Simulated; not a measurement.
**Refining one setting for a (101) slab of ZrS2 (cut from a parent of space group no. 164; 6 atoms in the cell)**

```
ZrS2
1.0
    3.70098     0.00000     0.00000
   -1.85049     6.85256     0.00000
    0.00000     0.00000    19.24850
Zr S
2 4
Cartesian
  0.92524   6.74500   8.21151
 -0.92524   5.24587  11.03699
  0.92524   4.47195   9.42289
  2.77574   2.16550   7.00001
  2.77573   2.97281  12.24849
  0.92524   0.66636   9.82561
```

Computed with PBE (plane waves, PAW).

The starting cell comes from a database of computed structures (which also holds hypothetical and non-ambient phases and stackings), without a prior relaxation at this level. The slab is cut from that crystal, and its faces are unrelaxed. Its lattice was rescaled in the plane by a random factor within 2.5 % of one. Spin polarisation is off, though cut faces can carry moments; the slab shows no gap. In the base run, forces exceed 1 eV/Å.

Held fixed: basis.ecutwfc = 420 eV; kpoints.mp_grid.grid = 6 6 1; hamiltonian.xc = pbe; hamiltonian.pseudopotentials = {kind: paw} (the program's default PAW files); scf.occupations.method = methfessel_paxton; scf.occupations.width = 0.1 eV; efield.axis = 3; efield.dipole_correction = true.

ΔF is the free energy per atom less that of the last row (28.0).

```json
[
 {"vacuum between outermost atoms (Å)": "3.0", "ΔF (meV/atom)": "17.9", "largest force (eV/Å)": "3.016", "plane waves": "4079", "iterations": "9"},
 {"vacuum between outermost atoms (Å)": "4.0", "ΔF (meV/atom)": "8.8", "largest force (eV/Å)": "3.316", "plane waves": "4599", "iterations": "9"},
 {"vacuum between outermost atoms (Å)": "5.0", "ΔF (meV/atom)": "3.6", "largest force (eV/Å)": "3.343", "plane waves": "5063", "iterations": "8"},
 {"vacuum between outermost atoms (Å)": "6.0", "ΔF (meV/atom)": "1.58", "largest force (eV/Å)": "3.350", "plane waves": "5561", "iterations": "9"},
 {"vacuum between outermost atoms (Å)": "8.0", "ΔF (meV/atom)": "0.29", "largest force (eV/Å)": "3.352", "plane waves": "6565", "iterations": "9"},
 {"vacuum between outermost atoms (Å)": "10.0", "ΔF (meV/atom)": "0.05", "largest force (eV/Å)": "3.352", "plane waves": "7539", "iterations": "9"},
 {"vacuum between outermost atoms (Å)": "12.0", "ΔF (meV/atom)": "0.01", "largest force (eV/Å)": "3.352", "plane waves": "8533", "iterations": "9"},
 {"vacuum between outermost atoms (Å)": "14.0", "ΔF (meV/atom)": "0.01", "largest force (eV/Å)": "3.352", "plane waves": "9517", "iterations": "9"},
 {"vacuum between outermost atoms (Å)": "15.0", "ΔF (meV/atom)": "0.00", "largest force (eV/Å)": "3.352", "plane waves": "10019", "iterations": "9"},
 {"vacuum between outermost atoms (Å)": "18.0", "ΔF (meV/atom)": "0.01", "largest force (eV/Å)": "3.352", "plane waves": "11501", "iterations": "9"},
 {"vacuum between outermost atoms (Å)": "22.0", "ΔF (meV/atom)": "0.01", "largest force (eV/Å)": "3.352", "plane waves": "13471", "iterations": "9"},
 {"vacuum between outermost atoms (Å)": "28.0", "ΔF (meV/atom)": "0.00", "largest force (eV/Å)": "3.352", "plane waves": "16455", "iterations": "9"}
]
```

Largest force within 0.02 eV/Å of the last row: from vacuum between outermost atoms (Å) = 5.0 on; the one before it is off by 0.036 eV/Å. The value it settles on is 3.352 eV/Å at this level of theory and with the other settings as held.

Energy within 5 meV/atom of the last row: from vacuum between outermost atoms (Å) = 5.0 on; the one before it is off by 8.8 meV/atom.

Keys are those of the program.
